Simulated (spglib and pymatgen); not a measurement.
## MnVH4O2F5 structure problem

```yaml
crystal:
  lattice:
    - [-3.89092, 5.56236, 3.31843]
    - [3.89092, -5.56236, 3.31843]
    - [3.89092, 5.56236, -3.31843]
  atoms:
    - { symbol: Mn, position: [0.50000, 0.50000, 0.00000] }
    - { symbol: Mn, position: [0.00000, 0.50000, 0.50000] }
    - { symbol: V, position: [0.50000, 0.50000, 0.50000] }
    - { symbol: V, position: [0.50000, 0.00000, 0.00000] }
    - { symbol: H, position: [0.97580, 0.98500, 0.19320] }
    - { symbol: H, position: [0.02420, 0.01500, 0.80680] }
    - { symbol: H, position: [0.70820, 0.01500, 0.49080] }
    - { symbol: H, position: [0.29180, 0.98500, 0.50920] }
    - { symbol: H, position: [0.29180, 0.78260, 0.30680] }
    - { symbol: H, position: [0.70820, 0.21740, 0.69320] }
    - { symbol: H, position: [0.02420, 0.21740, 0.00920] }
    - { symbol: H, position: [0.97580, 0.78260, 0.99080] }
    - { symbol: O, position: [0.87360, 0.80300, 0.07060] }
    - { symbol: O, position: [0.12640, 0.19700, 0.92940] }
    - { symbol: O, position: [0.76760, 0.19700, 0.57060] }
    - { symbol: O, position: [0.23240, 0.80300, 0.42940] }
    - { symbol: F, position: [0.42850, 0.17850, 0.25000] }
    - { symbol: F, position: [0.57150, 0.82150, 0.75000] }
    - { symbol: F, position: [0.57740, 0.24020, 0.91200] }
    - { symbol: F, position: [0.42260, 0.75980, 0.08800] }
    - { symbol: F, position: [0.17180, 0.75980, 0.83720] }
    - { symbol: F, position: [0.82820, 0.24020, 0.16280] }
    - { symbol: F, position: [0.82820, 0.66540, 0.58800] }
    - { symbol: F, position: [0.17180, 0.33460, 0.41200] }
    - { symbol: F, position: [0.42260, 0.33460, 0.66280] }
    - { symbol: F, position: [0.57740, 0.66540, 0.33720] }
```

Problem. Write the same structure as an XYZ file.

Solution. 
```xyz
26
Lattice="-3.8909 5.5624 3.3184 3.8909 -5.5624 3.3184 3.8909 5.5624 -3.3184" Properties=species:S:1:pos:R:3 pbc="T T T"
Mn     0.0000     0.0000     3.3184
Mn     3.8909     0.0000     0.0000
V      1.9455     2.7812     1.6592
V     -1.9455     2.7812     1.6592
H      0.7875     1.0235     5.8656
H      3.1034     4.5389    -2.5472
H     -0.7875     6.5858     0.7712
H      4.6784    -1.0235     2.5472
H      3.1034    -1.0235     2.5472
H      0.7875     6.5858     0.7712
H      0.7875    -1.0235     0.7712
H      3.1034     6.5858     2.5472
O      0.0000     0.7854     5.3294
O      3.8909     4.7770    -2.0110
O      0.0000     6.3478     1.3075
O      3.8909    -0.7854     2.0110
F      0.0000     2.7812     1.1847
F      3.8909     2.7812     2.1337
F      2.2365     6.9485    -0.3133
F      1.6544    -1.3861     3.6317
F      5.5453     1.3861     0.3133
F     -1.6544     4.1762     3.0052
F      1.6544     4.1762     3.0052
F      2.2365     1.3861     0.3133
F      2.2365     4.1762     0.3133
F      1.6544     1.3861     3.0052
```

Structure: Materials Project mp-505254, relaxed with DFT. Analysis: spglib and pymatgen, 0.01 Å.
